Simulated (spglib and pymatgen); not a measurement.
## TaZn2N3: a form to analyse

An unreduced description of a crystal follows.

```
TaZn2N3
1.0
    4.90576    -2.87052     0.00000
    4.90576    -2.87052    -5.39302
    9.81153     0.00000    -5.39302
N Ta Zn
6 2 4
Cartesian
  7.68292  -1.30299  -4.25132
 11.02217  -3.16481  -7.04835
 15.92793  -4.26399  -9.74486
  2.77715  -0.38476  -1.55481
 14.36143  -3.25528  -6.94783
  9.45566  -4.17351  -4.25132
  6.11641  -0.38333  -3.64126
 11.02217  -1.30442  -6.33777
  9.33557  -4.22202  -6.28470
 12.70877  -4.22202  -6.28470
  7.80301  -3.20677  -3.58819
 14.24133  -3.20677  -8.98121
```

Q: Find the space group, the conventional cell and the occupied Wyckoff positions.

A: Orthorhombic, point group mm2, Pearson symbol oS24; the primitive cell holds 12 atoms. Sites, in one of the equivalent choices of origin:

Space group Cmc2₁ (No. 36); a = 9.8115 Å, b = 5.7410 Å, c = 5.3930 Å, α = β = γ = 90.00°

```tsv
atom	site	symmetry	x	y	z
Ta	4a	m..	0.0000	0.6698	0.0123
Zn	8b	1	0.1719	0.1616	0.0024
N	8b	1	0.3403	0.3300	0.1254
N	4a	m..	0.0000	0.3457	0.1440
```

Coordinates from mp-1029387 of the Materials Project (computed, not measured). By spglib and pymatgen, symprec 0.01 Å.
